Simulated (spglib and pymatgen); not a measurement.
Space group Pnma (No. 62); a = 5.7454 Å, b = 4.1865 Å, c = 11.4001 Å, α = β = γ = 90.00°

```
atom  site  symmetry       x       y       z
----  ----  --------  ------  ------  ------
Sr      4c       .m.  0.1196  0.2500  0.6436
Ni      4c       .m.  0.1000  0.2500  0.9564
Ge      4c       .m.  0.3649  0.2500  0.3716
```

All Ge atoms are moved by 0.15 Å along [110], the rest is kept.

Task: Give the symmetry of the changed crystal and its independent sites.

Result: Monoclinic, point group m (order 2, from 8), Pearson symbol mP12. Sites in one of the equivalent settings:

Space group Pc (No. 7); a = 4.1865 Å, b = 11.4001 Å, c = 5.7454 Å, α = 90.00°, β = 90.00°, γ = 90.00°

| atom | site | symmetry | x | y | z |
|---|---|---|---|---|---|
| Sr | 2a | 1 | 0.7500 | 0.6064 | 0.3804 |
| Sr | 2a | 1 | 0.2500 | 0.1064 | 0.1196 |
| Ni | 2a | 1 | 0.7500 | 0.2936 | 0.4000 |
| Ni | 2a | 1 | 0.2500 | 0.2064 | 0.6000 |
| Ge | 2a | 1 | 0.7289 | 0.1216 | 0.6140 |
| Ge | 2a | 1 | 0.2289 | 0.3784 | 0.3438 |

Coordinates from mp-1102589 of the Materials Project (computed, not measured). (spglib and pymatgen; tolerance 0.01 Å.)
